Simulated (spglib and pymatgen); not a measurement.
## Sr3GdRhO6 in R-3c

Space group R-3c, hexagonal axes (No. 167); a = 9.806 Å, b = 9.806 Å, c = 11.426 Å, α = 90.00°, β = 90.00°, γ = 120.00°

```tsv
atom	site	symmetry	x	y	z
Sr	18e	.2	0.3694	0.3694	0.7500
Gd	6a	32	0.0000	0.0000	0.2500
Rh	6b	-3.	0.0000	0.0000	0.0000
O	36f	1	0.1804	0.0231	0.1104
```

**Question.** Decompose the zone-centre vibrations into irreducible representations and say which are IR or Raman active.

**Answer.** Point group -3m, 22 atoms in the primitive cell, 66 modes. Γ = 4A1g + 6A2g + 10Eg + 5A1u + 7A2u + 12Eu. Acoustic: A2u + Eu. IR active: 6A2u + 11Eu. Raman active: 4A1g + 10Eg. Silent: 6A2g + 5A1u. (Labels as in phonopy's character tables, standard setting.)

Coordinates from mp-17355 of the Materials Project (computed, not measured). By spglib and pymatgen, symprec 0.01 Å.
